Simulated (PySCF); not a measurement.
Gas-phase reaction: SiH4 + 2 SiH2F ⇌ 3 SiH2 + 2 HF

Method: PySCF energies plus ideal-gas RRHO corrections (1 bar). † marks an energy on the PBE0/def2-TZVP geometry and frequencies; other levels use their own. CCSD(T) freezes the core. 6-31G* has spherical d functions here. Open shells (unrestricted): SiH2F (multiplicity 2); the rest are closed-shell singlets. B3LYP is the form with VWN-RPA correlation. SiH2F: computed as isolated molecules; such fragments, hydroxides, amides, oligomers or adducts are transient or little studied in the gas. CCSD(T) isn't extrapolated to the basis-set limit; its ΔH°(298 K) is 553.7 kJ in def2-SVP and 578.4 kJ in def2-TZVPP. The harmonic model lacks anharmonicity and excited electronic states, which grow with temperature; levels with a mode under 35 cm⁻¹ are left out.

ΔH° and ΔS° at 298 K: B3LYP/6-31G* 654 kJ, 266 J/K; CCSD(T)/def2-SVP† 554 kJ, 265 J/K; HF/6-31G* 679 kJ, 267 J/K; HF/def2-TZVP† 681 kJ, 265 J/K; M06-2X/def2-TZVP† 621 kJ, 265 J/K.

Task: With the heat capacities included, give log10 K (1 bar) at 500, 600, 1000, 1200, 2000 K from B3LYP/6-31G*, CCSD(T)/def2-SVP†, HF/6-31G*, HF/def2-TZVP†, M06-2X/def2-TZVP†.

Result: 
```json
[
 {"T (K)": "500", "B3LYP/6-31G*": "-54.3", "CCSD(T)/def2-SVP†": "-43.9", "HF/6-31G*": "-56.8", "HF/def2-TZVP†": "-57.1", "M06-2X/def2-TZVP†": "-50.9"},
 {"T (K)": "600", "B3LYP/6-31G*": "-42.9", "CCSD(T)/def2-SVP†": "-34.2", "HF/6-31G*": "-44.9", "HF/def2-TZVP†": "-45.2", "M06-2X/def2-TZVP†": "-40.0"},
 {"T (K)": "1000", "B3LYP/6-31G*": "-20.0", "CCSD(T)/def2-SVP†": "-14.8", "HF/6-31G*": "-21.1", "HF/def2-TZVP†": "-21.4", "M06-2X/def2-TZVP†": "-18.3"},
 {"T (K)": "1200", "B3LYP/6-31G*": "-14.3", "CCSD(T)/def2-SVP†": "-10.0", "HF/6-31G*": "-15.2", "HF/def2-TZVP†": "-15.5", "M06-2X/def2-TZVP†": "-12.9"},
 {"T (K)": "2000", "B3LYP/6-31G*": "-3.2", "CCSD(T)/def2-SVP†": "-0.6", "HF/6-31G*": "-3.6", "HF/def2-TZVP†": "-3.9", "M06-2X/def2-TZVP†": "-2.4"}
]
```
